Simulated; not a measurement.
The crystal is CsK2SBr (antiperovskite-derived) (P4/mmm).

The structure is tetragonal, space group P4/mmm (No. 123). Conventional cell: a = 5.890 Å, b = 5.890 Å, c = 6.635 Å, α = 90.00°, β = 90.00°, γ = 90.00°. Nearest to Br lie 4 Cs at 4.17 Å. Nearest to S lie 4 K at 2.95 Å and 2 Cs at 3.32 Å. Nearest to K lie 2 S at 2.95 Å. Cs has 2 S at 3.32 Å and 4 Br at 4.17 Å nearest. It derives from K3SBr. Farther neighbours and most contacts between anions are not listed.

```
Br S K Cs
1.0
     5.89032    0.00000    0.00000
     0.00000    5.89032    0.00000
     0.00000    0.00000    6.63523
Br S K Cs
1 1 2 1
Cartesian
  0.0000 0.0000 0.0000
  2.9452 2.9452 3.3176
  2.9452 0.0000 3.3176
  0.0000 2.9452 3.3176
  2.9452 2.9452 0.0000
```

The structure was relaxed with PBE-D3(BJ). The runs that relaxed it are not among those shown. Spin-orbit coupling is left out unless a run names it. PAW set soft_2, made with PBE.

Gaps computed with an electronic-structure code without a self-energy: PBE 1.34 eV, PBE+SOC 1.34 eV and HSE06 2.22 eV.

**Question.** Estimate the G0W0@PBE gap with 2×2×2 mesh, 687 empty bands, screening to 120 eV, default PAW files.

About 3.04 eV: on its mesh the run moves the gap from 1.29 eV by +1.75 eV. Among the scalar-relativistic levels given, HSE06 is nearest (−0.82 eV). Bands and cutoff are finite, so the gap is not at the basis limit. The miss can reach some tenths of an eV and take either sign; the mesh is an error of its own. The 2×2×2 mesh is coarse for this cell (its supercell is 12 Å along the shortest edge). The RPA ε∞ on it, from the PBE start, is 2.86 and 3.37; such meshes misread the long-range screening, most where the gap is narrow. The many-body steps are scalar-relativistic: spin-orbit coupling is not in them. The program marks a band-edge row as in doubt, so the gap is less sure than its digits.

Wall times in the study that this comes from, which may hold more runs than are used here (CsK2SBr, 5 atoms, cutoff 420 eV), all on 4 threads of Arm Neoverse V2, shared host:

| run | level | k-mesh | empty bands | screening cutoff | frequencies | wall time |
| --- | --- | --- | --- | --- | --- | --- |
| SCF and bands | PBE | 4×4×4 | – | – | – | 4.3 s |
| G0W0 | PBE | 2×2×2 | 687 | 120 eV | contour deformation | 2.3 min |
| SCF and bands | HSE06 | 4×4×2 | – | – | – | 54 s |
| SCF and bands | PBE, spin-orbit | 4×4×4 | – | – | – | 17 s |

[Paths, hosts, dates, memory and timing lines, banners, echoed tables and standing remarks are left out of the program output.]

[Logs are printed without paths, hosts, clocks, repeated set-up lines and the standing remarks that a program may print on its own settings, such as how far it seeks lower states.]

[Runs of the session that timed out or met a known fault of the program may be left out.]

[Cells called generated may have been cut or substituted from an entry of the Crystallography Open Database or the Materials Project.]

[Hosts, paths, dates, database ids (printed as entryN), source tags and the programs' standing remarks are cut or masked in the printed files.]
